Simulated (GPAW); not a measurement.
# Screening of a field by Hf2NO2 MXene monolayer, part 2 of 2

Wanted: the out-of-plane polarisability of Hf2NO2 MXene monolayer.

GPAW 26.7.0; GPAW, PAW setups; layer in a repeated cell with vacuum, relaxation of atoms and in-plane cell (the session's first sound run).

So far. Step 5 (Field on): The dipole is now -0.0276 e Å, against 3.3e-4 in the run without a field. Step 8 (In a field): The dipole is now 0.0276 e Å, against 3.3e-4 in the run without a field.

### Step 9. In a field

Level of this step: GPAW, PAW setups; slab in vacuum (GPAW).

Contents of run.py:

```python
import json
import numpy as np
from ase import Atoms
from gpaw import GPAW, PW
from gpaw.external import ConstantElectricField

slab = Atoms(
    ['O', 'Hf', 'N', 'Hf', 'O'],
    positions=[
        [-0.00000, 1.84684, 7.00000],
        [1.59941, 0.92342, 8.00403],
        [-0.00000, -0.00000, 9.34762],
        [-0.00000, 1.84684, 10.69120],
        [1.59941, 0.92342, 11.69523]],
    cell=[[3.19882, 0.0, 0.0], [-1.59941, 2.77027, 0.0], [0.0, 0.0, 18.6952]],
    pbc=[True, True, False])

slab.calc = GPAW(mode=PW(500), xc='PBE', kpts={'size': (12, 12, 1), 'gamma': True},
                 occupations={'name': 'fermi-dirac', 'width': 0.05}, nbands='160%',
                 convergence={'density': 1e-05}, maxiter=200,
                 poissonsolver={'dipolelayer': 'xy'},
                 external=ConstantElectricField(0.2, [0, 0, 1]),
                 symmetry={'tolerance': 1e-3}, txt='slab.txt')
result = {}
energy = slab.get_potential_energy()
fermi = slab.calc.get_fermi_level()
v = slab.calc.get_electrostatic_potential().mean((0, 1)) - fermi
n = slab.calc.get_pseudo_density().mean((0, 1))
L = slab.cell[2, 2]
z = np.arange(len(v)) * L / len(v)
low, high = slab.positions[:, 2].min(), slab.positions[:, 2].max()
below, above = np.interp([low - 4.8, high + 4.8], z, v)
slopes = [np.interp(x, z, np.gradient(v, z)) for x in (low - 4.8, high + 4.8)]
eps = np.array([[slab.calc.get_eigenvalues(k, s) for k in range(len(slab.calc.get_ibz_k_points()))]
                for s in range(slab.calc.get_number_of_spins())]) - fermi
top, bottom = eps[eps < 0].max(), eps[eps > 0].min()
dipole = slab.get_dipole_moment()[2]
print(f'energy {energy:.4f} eV, Fermi level {fermi:.4f} eV, dipole {dipole:.5f} e A')
print(f'potential 4.8 A off the faces, from the Fermi level: lower {below:.4f} eV, upper {above:.4f} eV')
print(f'slope of the potential there: lower {slopes[0]:.5f}, upper {slopes[1]:.5f} eV/A')
print(f'nearest levels on the mesh: {top:.4f} and {bottom:.4f} eV')
print('magnetic moment', round(slab.get_magnetic_moment(), 3))
result.update(energy=energy, fermi=fermi, dipole=dipole, below=below, above=above, slopes=slopes, edges=[top, bottom],
              z=z.tolist(), v=v.tolist(), n=n.tolist(), positions=slab.positions.tolist(),
              forces=slab.get_forces(apply_constraint=False).tolist(), moments=slab.get_magnetic_moments().tolist())
json.dump(result, open('result.json', 'w'))
```

Command:

```sh
$ OMP_NUM_THREADS=1 OPENBLAS_NUM_THREADS=1 python run.py
```

What it wrote:

```text
energy -45.1067 eV, Fermi level 1.0188 eV, dipole 0.05527 e A
potential 4.8 A off the faces, from the Fermi level: lower 5.2260 eV, upper 4.0975 eV
slope of the potential there: lower -0.00173, upper 0.00173 eV/A
nearest levels on the mesh: -0.0191 and 0.0244 eV
magnetic moment 0.0
```

Run time: 2.7 min. Hardware: 1 thread of AMD EPYC 7B13 (Zen 3), shared host; peak memory 0.49 GiB.

Electrostatic potential energy of an electron (without an applied field's), less the Fermi level, planar mean against z:

| z (Å) | electrostatic potential energy of an electron (without an applied field's), less the Fermi level, planar mean (eV) |
| --- | --- |
| 0.0 | 4.66 |
| 0.5 | 5.23 |
| 1.0 | 5.23 |
| 1.5 | 5.23 |
| 2.0 | 5.23 |
| 2.5 | 5.23 |
| 3.0 | 5.23 |
| 3.5 | 5.22 |
| 4.0 | 5.22 |
| 4.5 | 5.22 |
| 5.0 | 5.20 |
| 5.5 | 5.09 |
| 6.0 | 4.49 |
| 6.5 | 0.736 |
| 7.0 | -12.2 |
| 7.5 | -14.7 |
| 8.0 | -24.0 |
| 8.5 | -13.7 |
| 9.0 | -8.12 |
| 9.5 | -11.4 |
| 10.0 | -9.56 |
| 10.5 | -22.4 |
| 11.0 | -19.9 |
| 11.5 | -13.5 |
| 12.0 | -4.68 |
| 12.5 | 2.69 |
| 13.0 | 3.86 |
| 13.5 | 4.05 |
| 14.0 | 4.09 |
| 14.5 | 4.09 |
| 15.0 | 4.10 |
| 15.5 | 4.10 |
| 16.0 | 4.10 |
| 16.5 | 4.10 |
| 17.0 | 4.10 |
| 17.5 | 4.10 |
| 18.0 | 4.10 |
| 18.5 | 4.35 |

The dipole is now 0.0553 e Å, against 3.3e-4 in the run without a field.

### Step 10. In a field

run.py, as its differences from that of step 9:

```diff
@@ -21,3 +21,3 @@
                  poissonsolver={'dipolelayer': 'xy'},
-                 external=ConstantElectricField(0.2, [0, 0, 1]),
+                 external=ConstantElectricField(0.3, [0, 0, 1]),
                  symmetry={'tolerance': 1e-3}, txt='slab.txt')
```

What it wrote:

```text
energy -45.1137 eV, Fermi level 1.0175 eV, dipole 0.08291 e A
potential 4.8 A off the faces, from the Fermi level: lower 5.5102 eV, upper 3.8172 eV
slope of the potential there: lower -0.00174, upper 0.00173 eV/A
nearest levels on the mesh: -0.0191 and 0.0244 eV
magnetic moment 0.0
```

It took 2.7 min on 1 thread; peak memory 0.49 GiB.

Electrostatic potential energy of an electron (without an applied field's), less the Fermi level, planar mean against z:

| z (Å) | electrostatic potential energy of an electron (without an applied field's), less the Fermi level, planar mean (eV) |
| --- | --- |
| 0 | 4.66 |
| 1 | 5.51 |
| 2 | 5.51 |
| 3 | 5.51 |
| 4 | 5.51 |
| 5 | 5.48 |
| 6 | 4.76 |
| 7 | -12.0 |
| 8 | -23.9 |
| 9 | -8.08 |
| 10 | -9.62 |
| 11 | -20.1 |
| 12 | -4.92 |
| 13 | 3.59 |
| 14 | 3.81 |
| 15 | 3.82 |
| 16 | 3.82 |
| 17 | 3.82 |
| 18 | 3.82 |

The dipole is now 0.0829 e Å, against 3.3e-4 in the run without a field.

### Step 11. The series

The members are put on one axis.

This step: induced dipole against applied field (GPAW 26.7.0).

Table of dipole along the normal by field:

| field (V/Å) | dipole along the normal (e·Å) |
| --- | --- |
| -0.200 | -0.0553 |
| -0.100 | -0.0276 |
| -0.050 | -0.0138 |
| 0.000 | 3.3e-4 |
| 0.050 | 0.0138 |
| 0.100 | 0.0276 |
| 0.200 | 0.0553 |
| 0.300 | 0.0829 |

### Step 12. A changed run

One more run, with changed settings.

This step: GPAW, PAW setups; slab in vacuum (GPAW 26.7.0).

run.py, as its differences from that of step 10:

```diff
@@ -4,3 +4,2 @@
 from gpaw import GPAW, PW
-from gpaw.external import ConstantElectricField
 
@@ -18,6 +17,5 @@
 slab.calc = GPAW(mode=PW(500), xc='PBE', kpts={'size': (12, 12, 1), 'gamma': True},
-                 occupations={'name': 'fermi-dirac', 'width': 0.05}, nbands='160%',
-                 convergence={'density': 1e-05}, maxiter=200,
+                 occupations={'name': 'fermi-dirac', 'width': 1.0}, nbands='160%',
+                 convergence={'density': 1e-05}, maxiter=100,
                  poissonsolver={'dipolelayer': 'xy'},
-                 external=ConstantElectricField(0.3, [0, 0, 1]),
                  symmetry={'tolerance': 1e-3}, txt='slab.txt')
```

What it wrote:

```text
energy -44.9037 eV, Fermi level 0.3337 eV, dipole 0.00033 e A
potential 4.8 A off the faces, from the Fermi level: lower 5.4302 eV, upper 5.4203 eV
slope of the potential there: lower -0.02516, upper 0.02516 eV/A
nearest levels on the mesh: -0.0111 and 0.0259 eV
magnetic moment 0.0
```

The job ended after 4.1 min (1 thread; peak memory 0.24 GiB).

The run finished. A setting was moved off its sound value on purpose, so it serves as a test and not as the result.

The fault put into the input: a smearing of electronvolts (width = 1.0).

### Step 13. Results

```json
{"work function, upper and lower face": "4.655 and 4.665 eV", "dipole along the normal": "3.3e-4 e Å, near the numerical noise", "induced dipole per field": "0.276 e Å per V/Å", "out-of-plane polarisability per area, α/(ε0 A)": "5.64 Å"}
```

The field induces 0.276 e Å per V/Å, a polarisable thickness α/(ε0 A) of 5.64 Å beside 4.70 Å between the outermost nuclei. A perfect conductor would give the distance between its two image planes; a dielectric of thickness t gives t(1 - 1/ε). The induced dipole is linear in the field over this range. The small printed dipole stands for a step of -6.7 meV from the lower to the upper face, and the probes find -9.9 meV; values this small are near the numerical noise of both. The cell holds an odd number of electrons, so without spin polarisation it must come out metallic and without a moment, whatever its true state. The layer's cell and atoms come from the relaxation; spin-orbit coupling and temperature are left out.

[Logs are printed without paths, hosts, clocks, repeated set-up lines and the standing remarks that a program may print on its own settings, such as how far it seeks lower states.]

[Hosts, paths, dates, database ids (printed as entryN), source tags and the programs' standing remarks are cut or masked in the printed files.]
